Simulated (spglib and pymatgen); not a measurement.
A powder of HoInPt is hexagonal.

Simulated powder pattern, Cu Kα, λ = 1.54184 Å (kinematic, ideal powder, no thermal factors, no anomalous dispersion; the 18 strongest lines at most, above 1 %, up to 2θ = 90°):

```csv
2θ (°),I/Imax (%)
23.39,15
26.90,11
33.17,81
35.94,100
36.07,33
41.10,53
43.32,38
47.40,25
47.83,8.7
49.91,11
55.72,11
60.98,14
64.51,28
64.86,9.3
66.49,36
76.43,13
80.60,10.0
84.16,9.4
```

### Question
Index the lines and give the lattice centring and cell parameters.

### Answer
Centring P, a = 7.607 Å, b = 7.607 Å, c = 3.836 Å, α = 90.00°, β = 90.00°, γ = 120.00°. Lines: 23.39° (1 1 -2 0), 26.90° (1 0 -1 1), 33.17° (1 1 -2 1), 35.94° (2 0 -2 1), 36.07° (2 1 -3 0), 41.10° (3 0 -3 0), 43.32° (2 1 -3 1), 47.40° (0002), 47.83° (2 2 -4 0), 49.91° (3 1 -4 0), 55.72° (3 1 -4 1), 60.98° (2 1 -3 2), 64.51° (3 0 -3 2), 64.86° (4 1 -5 0), 66.49° (3 2 -5 1), 76.43° (5 0 -5 1), 80.60° (2 0 -2 3), 84.16° (4 1 -5 2). The structure behind the pattern has space group P-62m (No. 189); the lines alone need not fix it.

Coordinates from mp-21290 of the Materials Project (computed, not measured). By spglib and pymatgen, symprec 0.01 Å.
